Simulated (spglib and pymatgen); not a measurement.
# TcCl₃: one structure

The cell below is in an arbitrary setting: basis, origin, orientation and order of atoms are not standard.

```cif
data_Cl18Tc6
_chemical_formula_sum 'Cl18 Tc6'
_space_group_name_H-M_alt 'P 1'
_space_group_IT_number 1
_cell_length_a 9.29712
_cell_length_b 9.29712
_cell_length_c 21.57734
_cell_angle_alpha 140.680
_cell_angle_beta 140.680
_cell_angle_gamma 66.563
loop_
_space_group_symop_operation_xyz
  'x, y, z'
loop_
_atom_site_label
_atom_site_type_symbol
_atom_site_fract_x
_atom_site_fract_y
_atom_site_fract_z
_atom_site_occupancy
Cl1 Cl 0.91388 0.52894 0.68036 1
Cl2 Cl 0.91388 0.53281 0.89075 1
Cl3 Cl 0.44524 0.84557 0.29321 1
Cl4 Cl 0.59725 0.52894 0.34435 1
Cl5 Cl 0.23051 0.16220 0.99699 1
Cl6 Cl 0.38253 0.84557 0.04814 1
Cl7 Cl 0.60112 0.84557 0.89075 1
Cl8 Cl 0.91388 0.37692 0.29321 1
Cl9 Cl 0.60112 0.53281 0.13783 1
Cl10 Cl 0.91388 0.16220 0.66098 1
Cl11 Cl 0.38253 0.31421 0.76185 1
Cl12 Cl 0.59725 0.84557 0.68036 1
Cl13 Cl 0.22664 0.84557 0.45059 1
Cl14 Cl 0.44524 0.37692 0.57949 1
Cl15 Cl 0.23051 0.84557 0.66098 1
Cl16 Cl 0.91388 0.15833 0.45059 1
Cl17 Cl 0.91388 0.31421 0.04814 1
Cl18 Cl 0.22664 0.15833 0.20351 1
Tc1 Tc 0.91388 0.07991 0.52587 1
Tc2 Tc 0.14822 0.84557 0.52587 1
Tc3 Tc 0.67954 0.61123 0.29153 1
Tc4 Tc 0.14822 0.07991 0.04981 1
Tc5 Tc 0.67954 0.84557 0.81547 1
Tc6 Tc 0.91388 0.61123 0.81547 1
```

Q: Reduce this cell to its standard setting and name the space group.

A: Trigonal, point group -3m, Pearson symbol hR24; the primitive cell holds 24 atoms. Sites, in one of the equivalent choices of origin:

Space group R-3m, hexagonal axes (No. 166); a = 10.2037 Å, b = 10.2037 Å, c = 21.5773 Å, α = 90.00°, β = 90.00°, γ = 120.00°

```tsv
atom	site	symmetry	x	y	z
Tc	18h	.m	0.1562	0.0781	0.2229
Cl	18h	.m	0.5105	0.0209	0.1121
Cl	18h	.m	0.2111	0.1055	0.1152
Cl	18h	.m	0.2085	0.1043	0.3243
```

The structure is the DFT-relaxed one (GGA, GGA+U or r2SCAN) of Materials Project entry mp-1190915. (spglib and pymatgen; tolerance 0.01 Å.)
